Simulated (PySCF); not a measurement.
FSi, SMILES F[Si] (connectivity only; charge and spin as stated), neutral, multiplicity 2.

The structure is a stationary point at B3LYP-D3(BJ)/def2-TZVPD.

Level of theory: B3LYP-D3(BJ)/def2-TZVPD in PySCF.

Frequencies are harmonic and unscaled.

```
mode  ν (cm⁻¹)  IR (km/mol)  moving atoms (share of kinetic energy)
----  --------  -----------  --------------------------------------
1          827        138.1                         F 60 %, Si 40 %
```
